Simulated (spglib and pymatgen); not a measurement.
## O2 in P2/c

Space group P2/c (No. 13); a = 3.892 Å, b = 3.789 Å, c = 3.117 Å, α = γ = 90.00°, β = 108.65°

| atom | site | symmetry | x | y | z |
|---|---|---|---|---|---|
| O | 4g | 1 | 0.3330 | 0.3059 | 0.1813 |

Task: List all atoms of the conventional cell.

Result: 4 atoms, in fractional coordinates:

```
atom       x       y       z
----  ------  ------  ------
O     0.3330  0.3059  0.1813
O     0.3330  0.6941  0.6813
O     0.6670  0.3059  0.3187
O     0.6670  0.6941  0.8187
```

Structure: Materials Project mp-1180036, relaxed with DFT. By spglib and pymatgen, symprec 0.01 Å.
